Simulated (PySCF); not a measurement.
Gas-phase reaction: 2 WOCl4 + W2O6 = 4 WO2Cl2

Energies from PySCF, thermal terms from the rigid-rotor harmonic-oscillator model, ideal gas at 1 bar. † marks an energy on the PBE0/def2-TZVP geometry and frequencies. MP2 freezes the core. All species are closed-shell singlets. B3LYP is the form with VWN-RPA correlation. W: scalar-relativistic def2 core potential, no spin-orbit coupling. W2O6: computed as isolated molecules; such fragments, hydroxides, amides, oligomers or adducts are transient or little studied in the gas. MP2 isn't extrapolated to the basis-set limit; its ΔH°(298 K) is -265.4 kJ in def2-SVP and -219.2 kJ in def2-TZVPP. The harmonic model lacks anharmonicity and excited electronic states, which grow with temperature; levels with a mode under 35 cm⁻¹ are left out. Soft modes under 120 cm⁻¹ make the harmonic entropy rough for WOCl4, W2O6, WO2Cl2.

ΔH° and ΔS° at 298 K: B3LYP/def2-TZVP† -210 kJ, 201 J/K; HF/def2-TZVP† -212 kJ, 201 J/K; M06-2X/def2-TZVP† -179 kJ, 201 J/K; MP2/def2-SVP† -265 kJ, 201 J/K.

**Question.** With the heat capacities included, give log10 K (1 bar) at 500, 1000, 1200, 1600, 2500 K from B3LYP/def2-TZVP†, HF/def2-TZVP†, M06-2X/def2-TZVP†, MP2/def2-SVP†.

**Answer.** 
```json
[
 {"T (K)": "500", "B3LYP/def2-TZVP†": "32.4", "HF/def2-TZVP†": "32.6", "M06-2X/def2-TZVP†": "29.1", "MP2/def2-SVP†": "38.1"},
 {"T (K)": "1000", "B3LYP/def2-TZVP†": "21.0", "HF/def2-TZVP†": "21.1", "M06-2X/def2-TZVP†": "19.4", "MP2/def2-SVP†": "23.9"},
 {"T (K)": "1200", "B3LYP/def2-TZVP†": "19.1", "HF/def2-TZVP†": "19.2", "M06-2X/def2-TZVP†": "17.7", "MP2/def2-SVP†": "21.5"},
 {"T (K)": "1600", "B3LYP/def2-TZVP†": "16.6", "HF/def2-TZVP†": "16.7", "M06-2X/def2-TZVP†": "15.6", "MP2/def2-SVP†": "18.4"},
 {"T (K)": "2500", "B3LYP/def2-TZVP†": "13.8", "HF/def2-TZVP†": "13.8", "M06-2X/def2-TZVP†": "13.1", "MP2/def2-SVP†": "14.9"}
]
```
